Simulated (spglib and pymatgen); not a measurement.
```cif
data_Cs8Ni12S16
_chemical_formula_sum 'Cs8 Ni12 S16'
_space_group_name_H-M_alt 'Fmmm'
_space_group_IT_number 69
_space_group_name_Hall '-F 2 2'
_cell_length_a 5.97505
_cell_length_b 10.13378
_cell_length_c 14.69240
_cell_angle_alpha 90.000
_cell_angle_beta 90.000
_cell_angle_gamma 90.000
loop_
_atom_site_label
_atom_site_type_symbol
_atom_site_symmetry_multiplicity
_atom_site_Wyckoff_symbol
_atom_site_fract_x
_atom_site_fract_y
_atom_site_fract_z
_atom_site_occupancy
Cs1 Cs 8 i 0.00000 0.00000 0.33885 1
Ni1 Ni 4 a 0.00000 0.00000 0.00000 1
Ni2 Ni 8 e 0.25000 0.25000 0.00000 1
S1 S 16 m 0.00000 0.16772 0.09638 1
```

**Question.** How many optical modes are there at Γ, of which symmetry, and which show in IR and Raman spectra?

**Answer.** Point group mmm, 9 atoms in the primitive cell, 27 modes. Γ = 3Ag + B1g + 2B2g + 3B3g + 2Au + 5B1u + 6B2u + 5B3u. Acoustic: B1u + B2u + B3u. IR active: 4B1u + 5B2u + 4B3u. Raman active: 3Ag + B1g + 2B2g + 3B3g. Silent: 2Au. (Labels as in phonopy's character tables, standard setting.)

**Question.** Which tensor components does the point group allow?

**Answer.** 
```
Item                                                                                    Value
------------------------  -------------------------------------------------------------------
Point group                                                                               mmm
Centre of inversion                                                                       yes
Chiral (Sohncke) group                                                                     no
Spontaneous polarisation                                                            forbidden
Dielectric tensor                                       3 independent; non-zero ε11, ε22, ε33
Piezoelectric tensor                                                                 all zero
Elastic tensor            9 independent; non-zero C11, C12, C13, C22, C23, C33, C44, C55, C66
```

(Cartesian frame: a along x, b in the xy plane; Voigt indices.)

Structure: Materials Project mp-1080141, relaxed with DFT. Worked out with spglib and pymatgen to 0.01 Å.
